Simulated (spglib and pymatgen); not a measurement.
MnO in P6₃mc

```cif
data_Mn2O2
_chemical_formula_sum 'Mn2 O2'
_space_group_name_H-M_alt 'P63mc'
_space_group_IT_number 186
_space_group_name_Hall 'P 6c -2c'
_cell_length_a 3.42001
_cell_length_b 3.42001
_cell_length_c 5.34721
_cell_angle_alpha 90.000
_cell_angle_beta 90.000
_cell_angle_gamma 120.000
loop_
_atom_site_label
_atom_site_type_symbol
_atom_site_symmetry_multiplicity
_atom_site_Wyckoff_symbol
_atom_site_fract_x
_atom_site_fract_y
_atom_site_fract_z
_atom_site_occupancy
Mn1 Mn 2 b 0.66667 0.33333 0.49870 1
O1 O 2 b 0.33333 0.66667 0.38773 1
```

Question: Decompose the zone-centre vibrations into irreducible representations and say which are IR or Raman active.

Answer: Point group 6mm, 4 atoms in the primitive cell, 12 modes. Γ = 2A1 + 2B1 + 2E1 + 2E2. Acoustic: A1 + E1. IR active: A1 + E1. Raman active: A1 + E1 + 2E2. Silent: 2B1. (Labels as in phonopy's character tables, standard setting.)

Structure: Materials Project mp-999539, relaxed with DFT. By spglib and pymatgen, symprec 0.01 Å.
